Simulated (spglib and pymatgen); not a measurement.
Simulated powder pattern, Cu Kα, λ = 1.54184 Å (kinematic, ideal powder, no thermal factors, no anomalous dispersion; the 14 strongest lines at most, above 1 %, up to 2θ = 90°):

```csv
2θ (°),I/Imax (%)
27.33,100
28.53,2.5
35.48,1.8
36.35,3.3
45.28,24
45.43,48
53.70,28
53.97,14
65.97,7.2
66.44,3.5
72.80,5.3
73.03,10
83.74,14
84.07,6.9
```

**Question.** Pick the candidate that matches the pattern.
A. VCu3Se4, P-43m (No. 215), a = b = c = 5.5752 Å, α = β = γ = 90.00°
B. Cu3SbSe4, I-42m (No. 121), a = b = 5.6644 Å, c = 11.2576 Å, α = β = γ = 90.00°
C. SbRhSe, P2₁3 (No. 198), a = b = c = 6.2614 Å, α = β = γ = 90.00°
D. Cu2SiSe3, Cc (No. 9), a = 6.6710 Å, b = 11.7237 Å, c = 6.6856 Å, α = γ = 90.00°, β = 108.47°

**Answer.** B, Cu3SbSe4, I-42m (No. 121), a = b = 5.6644 Å, c = 11.2576 Å, α = β = γ = 90.00°

Other candidates: Cu2SiSe3, DFT-relaxed, Materials Project mp-15896; VCu3Se4, DFT-relaxed, Materials Project mp-21855; SbRhSe, DFT-relaxed, Materials Project mp-1102366.

Coordinates from mp-9814 of the Materials Project (computed, not measured). Analysis: spglib and pymatgen, 0.01 Å.
